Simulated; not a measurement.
DFT, PBE, plane waves, the program's default PAW files: W(110) slab of 6 layers, 1x1, O adatom, atoms displaced (W6O), unrelaxed, 7 atoms. Basis and mesh were picked for this test and aren't claimed converged.

```
Quantity                                                     Value
------------------------------  ----------------------------------
cell                            3.17, 2.74, 32.79 Å; 90, 90, 54.7°
distance to the nearest atom                        2.07 to 2.74 Å
task                                                  single point
k mesh                                                     10×10×1
hamiltonian.xc                                                 pbe
kind of files                                                  paw
scf.occupations.method                                 fermi_dirac
scf.occupations.width                                       0.1 eV
scf.initial_density.chi_scale                                  0.1
output.forces                                                 true
binding of workers (--pin)                                     off
k-point pools (--kpoint-pools)                                   1
memory maximum (--max-ram)                                    8GiB
accuracy                                          medium (default)
basis.precision                                     auto (default)
basis.xc_grid                                          2 (default)
scf.eigensolver.kind                                auto (default)
scf.convergence.dr2_threshold                      1e-07 (default)
scf.lower_state_search                             light (default)
k-points after symmetry                                         52
bands at the start                                              54
electrons                                                       90
plane waves at Γ                                              4615
cutoff (eV)                                                    420
FFT grid                                                 24×20×225
symmetry operations                                              1
```

Settings of this run: scf.mixing.algorithm = broyden, scf.mixing.preconditioner = kerker; 4 threads.

```
iteration  dr2 (eV)     Hψ
---------  --------  -----
1            1.82e4  32082
2            7.50e3  21165
3            3.42e3  49918
4            4.07e3  27742
5            3.77e3   5354
6            2.85e2  14984
7            5.01e1  12608
8            1.36e2   9623
9            4.74e2   6907
10           2.43e2   6859
11           1.99e1   6631
12           1.06e1   5680
13           5.04e1   4881
14           3.57e0   4754
…                 …      …
37          5.13e-2   3018
38          4.91e-2   2859
39          4.57e-2   2835
40          3.66e-2   2868
41          2.22e-2   2998
42          1.47e-2   2965
43          1.20e-2   2944
44          8.16e-3   2898
…                 …      …
66          9.89e-7   3254
67          9.60e-7   3016
68          7.18e-7   3049
69          5.81e-7   2850
70          2.80e-7   3738
71          2.01e-7   3090
72          1.47e-7   3613
73          7.40e-8  11622
```

It converged after 73 SCF iterations (all cycles of the run, searches included).

**Question.** Which change of one setting makes this cycle converge in far fewer steps?

**Answer.** This is not unique; one that fits is scf.mixing.preconditioner = auto (default) (31 SCF iterations (all cycles of the run, searches included)) or scf.mixing.preconditioner = none (33 SCF iterations (all cycles of the run, searches included)), all else kept. The other changes of this size gave: scf.mixing.algorithm = auto (default) (73). With more settings changed, the fewest of all runs of this system: scf.mixing.algorithm = auto (default), scf.mixing.preconditioner = auto (default) (23). The first change moves the result by: energy under 0.001 meV/atom, forces (largest component) 0.27 meV/Å. Counts are of single runs.

Keys are those of the program.
